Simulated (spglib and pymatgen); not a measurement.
## Eu3(GeAs2)2 structure problem

Space group P2₁/c (No. 14); a = 7.5194 Å, b = 18.1458 Å, c = 7.4645 Å, α = γ = 90.00°, β = 111.38°

| atom | site | symmetry | x | y | z |
|---|---|---|---|---|---|
| Eu | 4e | 1 | 0.2213 | 0.1844 | 0.0123 |
| Eu | 4e | 1 | 0.2541 | 0.4381 | 0.0110 |
| Eu | 4e | 1 | 0.2602 | 0.9396 | 0.0010 |
| Ge | 4e | 1 | 0.2086 | 0.6265 | 0.0305 |
| Ge | 4e | 1 | 0.6845 | 0.2586 | 0.0845 |
| As | 4e | 1 | 0.0034 | 0.9416 | 0.2467 |
| As | 4e | 1 | 0.0282 | 0.6856 | 0.2228 |
| As | 4e | 1 | 0.4974 | 0.0654 | 0.2548 |
| As | 4e | 1 | 0.4904 | 0.3050 | 0.2732 |

Primitive lattice vectors (Å):
```
 7.5194   0.0000   0.0000
 0.0000  18.1458   0.0000
-2.7212   0.0000   6.9508
```

Q: Give the reciprocal lattice vectors (with 2π) and the volume of the Brillouin zone.

A: rows in 1/Å:
```
0.8356  0.0000  0.3271
0.0000  0.3463  0.0000
0.0000  0.0000  0.9040
```

Zone volume 0.2615 Å⁻³.

Q: Reduce the Γ-centred 6×4×8 Monkhorst–Pack mesh by symmetry and time reversal: how many points are left?

A: 78 of 192.

Coordinates from mp-1200526 of the Materials Project (computed, not measured). Analysis: spglib and pymatgen, 0.01 Å.
